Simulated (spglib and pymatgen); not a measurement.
**B₃Ru₂: one structure**

```cif
data_B6Ru4
_chemical_formula_sum 'B6 Ru4'
_space_group_name_H-M_alt 'P63/mmc'
_space_group_IT_number 194
_space_group_name_Hall '-P 6c 2c'
_cell_length_a 2.90999
_cell_length_b 2.90999
_cell_length_c 12.78093
_cell_angle_alpha 90.000
_cell_angle_beta 90.000
_cell_angle_gamma 120.000
loop_
_atom_site_label
_atom_site_type_symbol
_atom_site_symmetry_multiplicity
_atom_site_Wyckoff_symbol
_atom_site_fract_x
_atom_site_fract_y
_atom_site_fract_z
_atom_site_occupancy
B1 B 2 d 0.66667 0.33333 0.25000 1
B2 B 4 f 0.66667 0.33333 0.03056 1
Ru1 Ru 4 f 0.33333 0.66667 0.13994 1
```

Question: Which lines does a powder of this crystal give with Cu Kα radiation (λ = 1.54184 Å)?

Answer: Simulated powder pattern, Cu Kα, λ = 1.54184 Å (kinematic, ideal powder, no thermal factors, no anomalous dispersion; the 30 strongest lines at most, above 1 %, up to 2θ = 90°):

```
2θ (°)  d (Å)  I/Imax (%)          hkl
------  -----  ----------  -----------
13.86   6.390         9.4       (0002)
27.92   3.195          60       (0004)
35.63   2.520          43   (1 0 -1 0)
36.33   2.473         100   (1 0 -1 1)
38.40   2.344         1.3   (1 0 -1 2)
41.64   2.169          30   (1 0 -1 3)
42.43   2.130         7.7       (0006)
45.86   1.979          23   (1 0 -1 4)
50.88   1.795          77   (1 0 -1 5)
56.57   1.627         4.7   (1 0 -1 6)
57.70   1.598         6.3       (0008)
63.99   1.455          28   (1 1 -2 0)
65.83   1.419         1.1   (1 1 -2 2)
69.69   1.349         5.2   (1 0 -1 8)
71.21   1.324          24   (1 1 -2 4)
74.20   1.278         3.7   (0 0 0 10)
75.44   1.260         4.3   (2 0 -2 0)
75.87   1.254          11   (2 0 -2 1)
77.09   1.237          16   (1 0 -1 9)
79.29   1.208         4.3   (2 0 -2 3)
79.83   1.201         6.9   (1 1 -2 6)
82.24   1.172         4.1   (2 0 -2 4)
85.11   1.140         3.9  (1 0 -1 10)
86.02   1.130          17   (2 0 -2 5)
```

Coordinates from mp-13854 of the Materials Project (computed, not measured). Worked out with spglib and pymatgen to 0.01 Å.
